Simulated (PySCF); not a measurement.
Gas-phase reaction: 4 BH + 3 Cl₂ ⇌ 2 BH₂Cl + 2 BCl₂

Method: PySCF energies plus ideal-gas RRHO corrections (1 bar). † marks an energy on the PBE0/def2-TZVP geometry and frequencies; other levels use their own. MP2 freezes the core. 6-31G* has spherical d functions here. Open shells (unrestricted): BCl₂ (multiplicity 2); the rest are closed-shell singlets. BH₂Cl: computed as isolated molecules; such fragments, hydroxides, amides, oligomers or adducts are transient or little studied in the gas. MP2 isn't extrapolated to the basis-set limit.

MP2/def2-TZVPP† gives ΔH°(298 K) = -2138 kJ.

Question: What do HF/6-31G*, PBE0/def2-QZVP†, PBE/def2-SVP give?

Answer: HF/6-31G*: -2111 kJ; PBE0/def2-QZVP†: -2128 kJ; PBE/def2-SVP: -2230 kJ. For scale, ΔH°(298 K) is -2138 kJ at this level, -2019 kJ at ωB97M-V/def2-TZVP†, and runs from -2265 to -1975 kJ over the 20 levels computed.
